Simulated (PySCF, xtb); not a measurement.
Homolysis of single bonds, series HS-X. All species are isolated molecules in the gas phase. One relaxed conformer stands for each flexible species; it need not be the lowest. Strings in code marks are SMILES.

Quantity: homolytic bond dissociation enthalpy at 298 K (no spin–orbit term), in kcal/mol. Thermal and zero-point terms are GFN2-xTB rigid-rotor harmonic values (xtb).

A: Si–S bond of `C[Si](C)(C)S` (C–Si–S–H torsion 180°), giving `C[Si](C)C` and `[SH]`
B: C–S bond of `O=C(O)S` (S–C–O–H torsion -180°, O–C–S–H torsion 180°), giving `O=[C]O` (O–C–O–H torsion 0°) and `[SH]`
C: C–S bond of `N#CS`, giving `[C]#N` and `[SH]`
D: C–O bond of `O=C(O)S` (S–C–O–H torsion -180°, O–C–S–H torsion 180°), giving `O=[C]S` (O–C–S–H torsion 180°) and `[OH]`
E: C–O bond of `COS` (C–O–S–H torsion 82°), giving `[CH3]` and `[O]S`

Q: Rank these by homolytic bond dissociation enthalpy at 298 K (no spin–orbit term) (lowest first), as PBE-D3(BJ)/def2-TZVP // B3LYP-D3(BJ)/def2-TZVP (PySCF) gives it.

A: E (49.8 kcal/mol), B (81.2 kcal/mol), A (93.1 kcal/mol), D (103.6 kcal/mol), C (106.4 kcal/mol)
